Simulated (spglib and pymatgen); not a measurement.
# PbO: a form to analyse

The cell below is in an arbitrary setting: basis, origin, orientation and order of atoms are not standard.

```cif
data_O4Pb4
_chemical_formula_sum 'O4 Pb4'
_space_group_name_H-M_alt 'P 1'
_space_group_IT_number 1
_cell_length_a 9.93568
_cell_length_b 7.95326
_cell_length_c 5.79079
_cell_angle_alpha 43.272
_cell_angle_beta 125.650
_cell_angle_gamma 92.765
loop_
_space_group_symop_operation_xyz
  'x, y, z'
loop_
_atom_site_label
_atom_site_type_symbol
_atom_site_fract_x
_atom_site_fract_y
_atom_site_fract_z
_atom_site_occupancy
O1 O 0.65999 0.79200 0.29249 1
O2 O 0.42895 0.52304 0.56175 1
O3 O 0.65999 0.29200 0.52383 1
O4 O 0.42895 0.02304 0.33041 1
Pb1 Pb 0.32310 0.01432 0.87487 1
Pb2 Pb 0.32310 0.51432 0.82303 1
Pb3 Pb 0.76584 0.57158 0.26035 1
Pb4 Pb 0.76584 0.07158 0.20851 1
```

Task: Reduce this cell to its standard setting and name the space group.

Result: Orthorhombic, point group mm2, Pearson symbol oP8; the primitive cell holds 8 atoms. Sites, in one of the equivalent choices of origin:

Space group Pca2₁ (No. 29); a = 5.7908 Å, b = 5.9551 Å, c = 5.4517 Å, α = β = γ = 90.00°

| atom | site | symmetry | x | y | z |
|---|---|---|---|---|---|
| Pb | 4a | 1 | 0.0259 | 0.2786 | 0.2525 |
| O | 4a | 1 | 0.3843 | 0.3845 | 0.3670 |

The structure is the DFT-relaxed one (GGA, GGA+U or r2SCAN) of Materials Project entry mp-550714. By spglib and pymatgen, symprec 0.01 Å.
